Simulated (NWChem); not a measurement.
Molecule: C$_{2}$HBClF; SMILES ClB(C#C)F

Computed with NWChem. Geometry: optimised at B3LYP/6-31G* (spherical d). Level: PBE0/def2-SVPD; rows give the wavelength of the field.

```json
[
 {"field": "static", "isotropic polarisability (bohr³)": "(withheld)", "anisotropy (bohr³)": "(withheld)"},
 {"field": "1065 nm", "isotropic polarisability (bohr³)": "50.5", "anisotropy (bohr³)": "33.5"},
 {"field": "589 nm", "isotropic polarisability (bohr³)": "51.7", "anisotropy (bohr³)": "35.3"}
]
```

Question: What belongs in the gaps?

Answer: 
- static, isotropic polarisability (bohr³): 50.0
- static, anisotropy (bohr³): 32.8
